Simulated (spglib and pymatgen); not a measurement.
Space group Pbam (No. 55); a = 5.4755 Å, b = 10.8909 Å, c = 3.7110 Å, α = 90.00°, β = 90.00°, γ = 90.00°

```csv
atom,site,symmetry,x,y,z
Sr,4h,..m,0.2854,0.3648,0.5000
Cu,4g,..m,0.2580,0.1215,0.0000
O,2a,..2/m,0.0000,0.0000,0.0000
O,4g,..m,0.0135,0.2680,0.0000
O,4h,..m,0.2983,0.0979,0.5000
```

All O atoms are moved by 0.15 Å along [010], the rest is kept.

Q: What space group results, and how do the sites split?

A: Orthorhombic, point group mm2 (order 4, from 8), Pearson symbol oP18. Sites in one of the equivalent settings:

Space group Pmc2₁ (No. 26); a = 3.711 Å, b = 5.476 Å, c = 10.891 Å, α = 90.00°, β = 90.00°, γ = 90.00°

```json
[
 {"atom": "Sr", "site": "2b", "symmetry": "m..", "x": "0.5000", "y": "0.0354", "z": "0.3648"},
 {"atom": "Sr", "site": "2b", "symmetry": "m..", "x": "0.5000", "y": "0.5354", "z": "0.1352"},
 {"atom": "Cu", "site": "2a", "symmetry": "m..", "x": "0.0000", "y": "0.0080", "z": "0.1215"},
 {"atom": "Cu", "site": "2a", "symmetry": "m..", "x": "0.0000", "y": "0.5080", "z": "0.3785"},
 {"atom": "O", "site": "2a", "symmetry": "m..", "x": "0.0000", "y": "0.2500", "z": "0.5138"},
 {"atom": "O", "site": "2a", "symmetry": "m..", "x": "0.0000", "y": "0.2635", "z": "0.2458"},
 {"atom": "O", "site": "2a", "symmetry": "m..", "x": "0.0000", "y": "0.2365", "z": "0.7817"},
 {"atom": "O", "site": "2b", "symmetry": "m..", "x": "0.5000", "y": "0.0483", "z": "0.1117"},
 {"atom": "O", "site": "2b", "symmetry": "m..", "x": "0.5000", "y": "0.5483", "z": "0.4159"}
]
```

Structure: Materials Project mp-21129, relaxed with DFT. Worked out with spglib and pymatgen to 0.01 Å.
